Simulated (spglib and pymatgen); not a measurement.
Space group Imm2 (No. 44); a = 3.857 Å, b = 11.667 Å, c = 5.623 Å, α = β = γ = 90.00°

```tsv
atom	site	symmetry	x	y	z
Ga	4d	m..	0.0000	0.3399	0.0090
Se	4d	m..	0.0000	0.1612	0.2364
Se	2b	mm2	0.0000	0.5000	0.2591
```

### Question
List the spots of the zero-order Laue zone for the beam along [100].

### Answer
one of each Friedel pair, out to 0.54 1/Å (kinematic intensities, thin crystal, no double diffraction; above 0.5 % of the strongest):

```json
[
 {"hkl": "020", "g (1/Å)": "0.171", "d (Å)": "5.834", "I (%)": "6.6"},
 {"hkl": "011", "g (1/Å)": "0.197", "d (Å)": "5.066", "I (%)": "9.4"},
 {"hkl": "0 1 -1", "g (1/Å)": "0.197", "d (Å)": "5.066", "I (%)": "9.4"},
 {"hkl": "031", "g (1/Å)": "0.313", "d (Å)": "3.199", "I (%)": "100"},
 {"hkl": "0 3 -1", "g (1/Å)": "0.313", "d (Å)": "3.199", "I (%)": "100"},
 {"hkl": "040", "g (1/Å)": "0.343", "d (Å)": "2.917", "I (%)": "14"},
 {"hkl": "002", "g (1/Å)": "0.356", "d (Å)": "2.812", "I (%)": "13"},
 {"hkl": "022", "g (1/Å)": "0.395", "d (Å)": "2.533", "I (%)": "5.7"},
 {"hkl": "0 2 -2", "g (1/Å)": "0.395", "d (Å)": "2.533", "I (%)": "5.7"},
 {"hkl": "051", "g (1/Å)": "0.464", "d (Å)": "2.155", "I (%)": "1.5"},
 {"hkl": "0 5 -1", "g (1/Å)": "0.464", "d (Å)": "2.155", "I (%)": "1.5"},
 {"hkl": "042", "g (1/Å)": "0.494", "d (Å)": "2.024", "I (%)": "4.3"},
 {"hkl": "0 4 -2", "g (1/Å)": "0.494", "d (Å)": "2.024", "I (%)": "4.3"},
 {"hkl": "060", "g (1/Å)": "0.514", "d (Å)": "1.945", "I (%)": "89"},
 {"hkl": "013", "g (1/Å)": "0.540", "d (Å)": "1.851", "I (%)": "7.0"},
 {"hkl": "0 1 -3", "g (1/Å)": "0.540", "d (Å)": "1.851", "I (%)": "7.0"}
]
```

Coordinates from mp-1224809 of the Materials Project (computed, not measured). (spglib and pymatgen; tolerance 0.01 Å.)
